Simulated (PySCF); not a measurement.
Gas-phase reaction: 2 SiHI3 + SiH2 ⇌ 3 SiI2 + 2 H2

Computed with PySCF (xtb for GFN2) and rigid-rotor harmonic-oscillator thermochemistry at 1 bar. 'Table' is the NASA 1993 thermochemical table (part measured, part estimated). † marks an energy on the PBE0/def2-TZVP geometry and frequencies; other levels use their own. CCSD(T) freezes the core. All species are closed-shell singlets. B3LYP is the form with VWN-RPA correlation. I: scalar-relativistic def2 core potential, no spin-orbit coupling. CCSD(T) isn't extrapolated to the basis-set limit; its ΔH°(298 K) is 170.5 kJ in def2-SVP and 187.6 kJ in def2-TZVPP. The harmonic model lacks anharmonicity and excited electronic states, which grow with temperature; levels with a mode under 35 cm⁻¹ are left out. Soft modes under 120 cm⁻¹ make the harmonic entropy rough for SiHI3, SiI2. The table's entry may be an old estimate for SiHI3, SiH2, SiI2 (not checked at source).

| level | ΔH°(298 K), kJ | minus table | ΔG°(1200 K), kJ |
|---|---|---|---|
| table | 181.0 | - | -138.2 |
| B3LYP/def2-TZVP† | 124.3 | -56.7 | -198.0 |
| BLYP/def2-TZVP† | 67.8 | -113.2 | -254.5 |
| CCSD(T)/def2-TZVPP† | 187.6 | 6.6 | -134.8 |
| GFN2-xTB | 228.4 | 47.4 | -91.0 |
| HF/def2-TZVP† | 221.8 | 40.8 | -100.5 |
| M06-2X/def2-TZVP† | 148.4 | -32.6 | -174.0 |
| PBE0/def2-TZVP | 173.3 | -7.7 | -149.0 |
| LDA/def2-TZVP† | 175.2 | -5.8 | -147.2 |
| ωB97M-V/def2-TZVP† | 179.4 | -1.6 | -142.9 |
